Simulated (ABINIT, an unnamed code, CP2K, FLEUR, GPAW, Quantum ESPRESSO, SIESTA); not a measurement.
## One structure in several programs: FeSi2 (P1, 3 atoms in the cell)

Self-consistent single point.

```yaml
crystal:
  lattice:
    - [2.67941, 0.00000, 0.00000]
    - [0.00000, 2.67941, 0.00000]
    - [0.00000, 0.00000, 5.10487]
  atoms:
    - { symbol: Fe, position: [0.00605, 0.00797, 0.01513] }
    - { symbol: Si, position: [0.51696, 0.53068, 0.71494] }
    - { symbol: Si, position: [0.47700, 0.46136, 0.26993] }
```

All programs got the same cell, k-point mesh and kind of occupations (in the unnamed code's words: kpoints.mp_grid.grid = 9 9 5; scf.occupations.method = gaussian; scf.occupations.width = 0.1 eV); potentials, basis and cutoffs are each program's usual ones.

```
code                                                                                                                                 model  pressure (GPa)  largest force (eV/Å)           cutoff
----------------  ------------------------------------------------------------------------------------------------------------------------  --------------  --------------------  ---------------
ABINIT                                                     LDA (PW92), norm-conserving pseudopotentials (PseudoDojo nc-sr-04 LDA standard)           -4.09                 1.712            90 Ry
FLEUR                                                         LDA (Perdew-Zunger), all-electron FLAPW (FLEUR), scalar-relativistic valence               –                 1.739  Kmax 4.5 1/bohr
CP2K                                                  LDA (Pade form), GPW, DZVP-MOLOPT-SR-GTH basis, GTH-PADE potentials (GTH_POTENTIALS)           -3.60                 1.757      grid 600 Ry
GPAW                                                                         LDA (Perdew-Wang 92), GPAW PAW datasets LDA (gpaw-data 1.0.1)           -2.47                 1.785           800 eV
Quantum ESPRESSO                                                                       LDA (PZ), GBRV 1.5 ultrasoft (LDA) pseudopotentials           -3.57                 1.738            50 Ry
unnamed                                                                                                LDA (PW92), PAW files made with PBE           -3.60                 1.728          default
SIESTA            LDA PW92, numerical atomic orbitals DZP, PseudoDojo LDA standard norm-conserving potentials (rewritten from UPF to PSML)           -4.62                 1.742      grid 300 Ry
```

Size of the force on each atom (eV/Å): Sizes of forces hide their directions.

| code | Fe1 | Si2 | Si3 |
|---|---|---|---|
| ABINIT | 1.712 | 1.555 | 0.930 |
| FLEUR | 1.739 | 1.565 | 0.939 |
| CP2K | 1.757 | 1.478 | 0.964 |
| GPAW | 1.785 | 1.526 | 0.974 |
| Quantum ESPRESSO | 1.738 | 1.561 | 0.938 |
| unnamed code | 1.728 | 1.566 | 0.935 |
| SIESTA | 1.742 | 1.543 | 0.953 |

A dash marks a value that a program does not give, or that is left out as unsure.

The spread over the programs that give each value: pressure within 2.15 GPa; largest force within 0.073 eV/Å.

The starting cell comes from a database of computed structures (which also holds hypothetical and non-ambient phases and stackings), without a prior relaxation at this level. Its atoms were displaced at random from the sites of space group no. 123. On the unnamed code's run: Spin polarisation is off. In the base run, with a pressure of about -4 GPa the cell is away from its equilibrium volume at this level. In the base run, forces exceed 1 eV/Å.

Problem. Why do the programs differ, and what cannot be compared?

Solution. Differences of this kind can come from the potentials, where these differ, and from what each basis and cutoff leave unconverged. The valence holds different numbers of electrons (ABINIT 24, FLEUR 40, CP2K 24, GPAW 16, Quantum ESPRESSO 24, the unnamed code 24, SIESTA 24). The zero of total energies and Fermi levels follows the potentials and each program's conventions, so they are not compared here. CP2K and SIESTA use small atom-centred bases, whose incompleteness enters pressures, forces and empty levels differently from a plane-wave cutoff. FLEUR treats all electrons, but the usual bases taken here (sphere radii, linearisation, local orbitals, empty states) were not tested for convergence, so the values are no reference for the others. The unnamed code's pressure is given at a fixed set of plane waves, as the other plane-wave codes print theirs; with its correction for the finite basis it is -3.56 GPa. The same LDA comes in different parametrisations, which differ slightly. In the pressure, GPAW (by 1.12) and SIESTA (by 1.03) lie more than 1 GPa from the median of the plane-wave programs. In the force vectors, CP2K (by 0.109) and GPAW (by 0.093) lie more than 0.08 eV/Å from the median of the plane-wave programs.

Left out of this page: Elk (not drawn, or without a comparable value).

Keys are those of the unnamed code.
